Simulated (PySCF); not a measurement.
Gas-phase reaction: Ge(CH₃)₄ + 2 GeF₄ ⇌ 3 GeF₂ + C₄H₁₀ (n-butane) + 2 HF

Energies from PySCF, thermal terms from the rigid-rotor harmonic-oscillator model, ideal gas at 1 bar. † marks an energy on the PBE0/def2-TZVP geometry and frequencies; other levels use their own. MP2 and CCSD(T) freeze the core. 6-31G* has spherical d functions here. All species are closed-shell singlets. B3LYP is the form with VWN-RPA correlation. Ge: all electrons, no relativistic terms. MP2 isn't extrapolated to the basis-set limit. CCSD(T) isn't extrapolated to the basis-set limit.

```tsv
level	ΔH°(298 K), kJ
B3LYP/6-31G*	239
CCSD(T)/def2-SVP†	294
HF/6-31G*	317
HF/def2-TZVP†	314
MP2/def2-TZVPP†	…
PBE/def2-TZVP†	…
PBE0/def2-SVP†	…
r2SCAN/def2-TZVP†	…
```

What belongs in the gaps?


- MP2/def2-TZVPP†, ΔH°(298 K), kJ: 366
- PBE/def2-TZVP†, ΔH°(298 K), kJ: 203
- PBE0/def2-SVP†, ΔH°(298 K), kJ: 284
- r2SCAN/def2-TZVP†, ΔH°(298 K), kJ: 316
